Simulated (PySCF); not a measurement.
Gas-phase reaction: 2 SiO(OH)2 = SiH4 + 2 O2 + SiO2

Energies from PySCF, thermal terms from the rigid-rotor harmonic-oscillator model, ideal gas at 1 bar. † marks an energy on the PBE0/def2-TZVP geometry and frequencies; other levels use their own. CCSD(T) freezes the core. 6-31G* has spherical d functions here. Open shells (unrestricted): O2 (multiplicity 3); the rest are closed-shell singlets. B3LYP is the form with VWN-RPA correlation. SiO(OH)2: computed as isolated molecules; such fragments, hydroxides, amides, oligomers or adducts are transient or little studied in the gas. CCSD(T) isn't extrapolated to the basis-set limit; its ΔH°(298 K) is 1154.6 kJ in def2-SVP and 1328.7 kJ in def2-TZVPP. The harmonic model lacks anharmonicity and excited electronic states, which grow with temperature; levels with a mode under 35 cm⁻¹ are left out. Internal rotation in SiO(OH)2 is treated as a harmonic vibration of one conformer, which makes the entropy rough. Warning, large T1 diagnostic: SiO2 (CCSD(T)/def2-SVP†).

ΔH° and ΔS° at 298 K: B3LYP/6-31G* 1124 kJ, 262 J/K; BLYP/def2-TZVP† 1185 kJ, 263 J/K; CCSD(T)/def2-SVP† 1155 kJ, 263 J/K.

**Question.** With the heat capacities included, give log10 K (1 bar) at 500, 1200, 1800, 2000, 2500 K from B3LYP/6-31G*, BLYP/def2-TZVP†, CCSD(T)/def2-SVP†.

**Answer.** 
```json
[
 {"T (K)": "500", "B3LYP/6-31G*": "-103.8", "BLYP/def2-TZVP†": "-110.1", "CCSD(T)/def2-SVP†": "-107.0"},
 {"T (K)": "1200", "B3LYP/6-31G*": "-35.7", "BLYP/def2-TZVP†": "-38.3", "CCSD(T)/def2-SVP†": "-37.0"},
 {"T (K)": "1800", "B3LYP/6-31G*": "-19.6", "BLYP/def2-TZVP†": "-21.3", "CCSD(T)/def2-SVP†": "-20.4"},
 {"T (K)": "2000", "B3LYP/6-31G*": "-16.4", "BLYP/def2-TZVP†": "-17.9", "CCSD(T)/def2-SVP†": "-17.1"},
 {"T (K)": "2500", "B3LYP/6-31G*": "-10.6", "BLYP/def2-TZVP†": "-11.8", "CCSD(T)/def2-SVP†": "-11.2"}
]
```
